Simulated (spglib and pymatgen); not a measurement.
Space group P6₃mc (No. 186); a = b = 9.9770 Å, c = 6.1765 Å, α = β = 90.00°, γ = 120.00°

```tsv
atom	site	symmetry	x	y	z
Ce	2b	3m.	0.3333	0.6667	0.0681
Ce	6c	.m.	0.1294	0.2588	0.2538
Ce	6c	.m.	0.5369	0.0738	0.0357
Pt	6c	.m.	0.3766	0.1883	0.3020
```

In the conventional cell, repeated periodically, the Ce atom at (0.5369, 0.0738, 0.0357) of the first cell is replaced by Sc; no atom relaxes.

**Question.** What space group results, and how do the sites split?

**Answer.** Monoclinic, point group m (order 2, from 12), Pearson symbol mS40. Geometry alone; nothing is said of energy. Sites in one of the equivalent settings:

Space group Cm (No. 8); a = 17.2807 Å, b = 9.9770 Å, c = 6.1765 Å, α = 90.00°, β = 90.00°, γ = 90.00°

```csv
atom,site,symmetry,x,y,z
Ce,2a,m,0.3333,0.0000,0.0681
Ce,2a,m,0.1667,0.5000,0.5681
Ce,4b,1,0.4353,0.3059,0.2538
Ce,2a,m,0.3706,0.5000,0.7538
Ce,4b,1,0.0647,0.1941,0.7538
Ce,2a,m,0.1294,0.0000,0.2538
Ce,4b,1,0.2315,0.3054,0.0357
Ce,2a,m,0.4631,0.0000,0.5357
Ce,4b,1,0.2685,0.1946,0.5357
Sc,2a,m,0.0369,0.5000,0.0357
Pt,4b,1,0.0941,0.2824,0.3020
Pt,2a,m,0.1883,0.0000,0.8020
Pt,4b,1,0.4059,0.2176,0.8020
Pt,2a,m,0.3117,0.5000,0.3020
```

Coordinates from mp-1182329 of the Materials Project (computed, not measured). (spglib and pymatgen; tolerance 0.01 Å.)
